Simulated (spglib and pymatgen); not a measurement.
## Cs6K7: one structure

Here is the system:

```xyz
26
Lattice="9.2375 0.0000 0.0000 -4.6187 7.9999 0.0000 0.0000 0.0000 34.3981" Properties=species:S:1:pos:R:3 pbc="T T T"
K      2.3162     1.3373    30.4609
K      2.3025     6.6626     3.9372
K      0.0000     2.6745    13.2618
K      4.6187     5.3254    21.1363
K      6.9213     1.3373    30.4609
K     -2.3025     6.6626     3.9372
K      2.3025     6.6626    13.2618
K      2.3162     1.3373    21.1363
K      4.6187     5.3254    30.4609
K      0.0000     2.6745     3.9372
K     -2.3025     6.6626    13.2618
K      6.9213     1.3373    21.1363
K      0.0000     0.0000     0.0000
K      0.0000     0.0000    17.1990
Cs     4.6187     2.6666    16.4079
Cs     0.0000     5.3333    17.9902
Cs     0.0000     5.3333    33.6069
Cs     4.6187     2.6666     0.7912
Cs     0.0000     5.3333    23.3350
Cs     4.6187     2.6666    11.0631
Cs     4.6187     2.6666     6.1359
Cs     0.0000     5.3333    28.2622
Cs     0.0000     0.0000    25.7986
Cs     0.0000     0.0000     8.5995
Cs     0.0000     5.3333     8.5995
Cs     4.6187     2.6666    25.7986
```

**Question.** What is the symmetry of this crystal? Give space group, standard cell and sites.

**Answer.** Hexagonal, point group 6/mmm, Pearson symbol hP26; the primitive cell holds 26 atoms. Sites, in one of the equivalent choices of origin:

Space group P6₃/mmc (No. 194); a = b = 9.2375 Å, c = 34.3981 Å, α = β = 90.00°, γ = 120.00°

```tsv
atom	site	symmetry	x	y	z
K	12k	.m.	0.1672	0.3343	0.1145
K	2a	-3m.	0.0000	0.0000	0.0000
Cs	4f	3m.	0.6667	0.3333	0.0230
Cs	4f	3m.	0.6667	0.3333	0.1784
Cs	2b	-6m2	0.0000	0.0000	0.2500
Cs	2c	-6m2	0.3333	0.6667	0.2500
```

Structure: Materials Project mp-569866, relaxed with DFT. Worked out with spglib and pymatgen to 0.01 Å.
